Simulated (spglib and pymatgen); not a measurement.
Space group I4/mmm (No. 139); a = b = 4.067 Å, c = 20.825 Å, α = β = γ = 90.00°

```json
[
 {"atom": "K", "site": "4e", "symmetry": "4mm", "x": "0.0000", "y": "0.0000", "z": "0.3166"},
 {"atom": "K", "site": "2b", "symmetry": "4/mmm", "x": "0.0000", "y": "0.0000", "z": "0.5000"},
 {"atom": "Co", "site": "4e", "symmetry": "4mm", "x": "0.0000", "y": "0.0000", "z": "0.0960"},
 {"atom": "F", "site": "8g", "symmetry": "2mm.", "x": "0.0000", "y": "0.5000", "z": "0.0948"},
 {"atom": "F", "site": "4e", "symmetry": "4mm", "x": "0.0000", "y": "0.0000", "z": "0.1916"},
 {"atom": "F", "site": "2a", "symmetry": "4/mmm", "x": "0.0000", "y": "0.0000", "z": "0.0000"}
]
```

Q: Describe the stacking of atomic layers parallel to (101) and the surface mesh of an ideal cut.

A: Surface mesh 4.067 Å × 10.802 Å, angle 100.9°, area 43.15 Å². The stacking repeats (up to a lateral shift) every 3.991 Å. Layers (atoms within 0.1 Å grouped), per mesh:

```tsv
layer	height (Å)	atoms	formal charge	gap to next (Å)
1	0.00	F	-1	0.38
2	0.38	Co F	+1	0.38
3	0.76	F	-1	0.38
4	1.15	F Co	+1	0.38
5	1.53	F	-1	0.50
6	2.03	K	+1	0.35
7	2.38	F	-1	0.38
8	2.76	K	+1	0.38
9	3.14	F	-1	0.35
10	3.49	K	+1	0.50
```

With formal charges K +1, Co +2, F -1: every repeat unit of whole layers carries a dipole, Tasker type III (polar); the ideal cut needs charge compensation.

The structure is the DFT-relaxed one (GGA, GGA+U or r2SCAN) of Materials Project entry mp-555101. (spglib and pymatgen; tolerance 0.01 Å.)
